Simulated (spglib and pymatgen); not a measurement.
## PWO$_{4}$F: one structure

An unreduced description of a crystal follows.

```
CELL_PARAMETERS angstrom
     -1.64387    -4.93379    -1.39798
     -6.71275    -3.45836    -2.44253
     -6.82471     0.77921    -8.90173
ATOMIC_POSITIONS crystal
  F  0.41969 0.75661 0.15107
  F  0.37087 0.56921 0.68067
  O  0.72763 0.59963 0.80036
  O  0.06293 0.72619 0.03138
  O  0.31138 0.10804 0.31504
  O  0.47918 0.21778 0.51670
  O  0.22674 0.11732 0.76564
  O  0.80338 0.09216 0.30020
  O  0.56382 0.20850 0.06610
  O  0.98718 0.23366 0.53154
  P  0.43538 0.28598 0.17784
  P  0.35518 0.03984 0.65390
  W  0.89528 0.16291 0.91587
  W  0.89528 0.16291 0.41587
```

Question: Find the space group, the conventional cell and the occupied Wyckoff positions.

Answer: Triclinic, point group -1, Pearson symbol aP14; the primitive cell holds 14 atoms. Sites, in one of the equivalent choices of origin:

Space group P-1 (No. 2); a = 5.3816 Å, b = 5.3851 Å, c = 7.7260 Å, α = 106.32°, β = 109.04°, γ = 94.98°

```json
[
 {"atom": "P", "site": "2i", "symmetry": "1", "x": "0.1150", "y": "0.4251", "z": "0.7620"},
 {"atom": "W", "site": "1a", "symmetry": "-1", "x": "0.0000", "y": "0.0000", "z": "0.0000"},
 {"atom": "W", "site": "1h", "symmetry": "-1", "x": "0.5000", "y": "0.5000", "z": "0.5000"},
 {"atom": "O", "site": "2i", "symmetry": "1", "x": "0.8136", "y": "0.2783", "z": "0.1157"},
 {"atom": "O", "site": "2i", "symmetry": "1", "x": "0.1557", "y": "0.2604", "z": "0.8992"},
 {"atom": "O", "site": "2i", "symmetry": "1", "x": "0.1788", "y": "0.6536", "z": "0.3845"},
 {"atom": "O", "site": "2i", "symmetry": "1", "x": "0.3042", "y": "0.3644", "z": "0.6502"},
 {"atom": "F", "site": "2i", "symmetry": "1", "x": "0.3289", "y": "0.1467", "z": "0.2648"}
]
```

Coordinates from mp-25432 of the Materials Project (computed, not measured). By spglib and pymatgen, symprec 0.01 Å.
